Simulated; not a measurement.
Variants of one calculation on Li2O (P1, 3 atoms in the cell)

```yaml
crystal:
  lattice:
    - [0.00000, 2.32686, 2.32686]
    - [2.32686, 0.00000, 2.32686]
    - [2.32686, 2.32686, 0.00000]
  atoms:
    - { symbol: Li, position: [0.75771, 0.75732, 0.74085] }
    - { symbol: Li, position: [0.25494, 0.21726, 0.24835] }
    - { symbol: O, position: [0.98735, 0.02543, 0.01080] }
```

Base run A: the program with HSE06, default PAW files made with PBE, self-consistent single point.

Its settings: basis.ecutwfc = 420 eV; kpoints.mp_grid.grid = 6 6 6; hamiltonian.xc = hse06; hamiltonian.pseudopotentials = {kind: paw} (the program's default PAW files); scf.occupations.method = fermi_dirac; scf.occupations.width = 0.01 eV.

The starting cell comes from a database of computed structures (which also holds hypothetical and non-ambient phases and stackings), without a prior relaxation at this level. Its atoms were displaced at random from the sites of space group no. 225. In the base run, with a pressure of about -3 GPa the cell is away from its equilibrium volume at this level. The program's pressure includes its estimate of the finite-basis (Pulay) stress.

ΔF is the free energy per atom less that of run A. A dash stands where there is no value to compare (another energy zero or no entropy term, no result, no spin, no clean gap, or a mesh too coarse for one). Absolute energies have different zeros for different potentials, functionals, Hubbard and dispersion terms and are not compared across them.

Runs:
- B: hamiltonian.xc: hse06 → pbesol [PBEsol]
- C: hamiltonian.xc: hse06 → pbe0 [PBE0]
- D: kpoints.mp_grid.shift: default → 0.5 0.5 0.5
- E: scf.convergence.dr2_threshold: default (1e-07 eV) → 1e-12 eV
- F: scf.exx.singularity: default → none
- G: scf.mixing.preconditioner: default (the program chose none) → none

| run | ΔF (meV/atom) | pressure (GPa) | largest force (eV/Å) | gap on the mesh (eV) | k-points |
|---|---|---|---|---|---|
| A | 0.00 | -3.37 | 0.698 | 6.397 | 112 |
| B | – | -2.55 | 0.695 | 4.676 | 112 |
| C | – | -3.32 | 0.699 | 7.125 | 112 |
| D | -0.06 | -3.37 | 0.698 | 6.712 | 108 |
| E | 0.00 | -3.37 | 0.698 | 6.397 | 112 |
| F | – | -3.37 | 0.698 | 6.397 | 112 |
| G | 0.00 | -3.37 | 0.698 | 6.397 | 112 |

Run C against A: The pressure hardly changes (-3.37 to -3.32 GPa), the largest force moves little (0.698 to 0.699 eV/Å) and the gap on the mesh goes from 6.397 to 7.125 eV.

Run G against A: The free energy hardly moves (within 1 meV/atom), the pressure stays at -3.37 GPa, the largest force stays at 0.698 eV/Å and the gap on the mesh stays at 6.397 eV.

Run D against A: The free energy is nearly the same (within 1 meV/atom), the pressure stays at -3.37 GPa, the largest force stays at 0.698 eV/Å and the gap on the mesh goes from 6.397 to 6.712 eV.

Keys are those of the program.
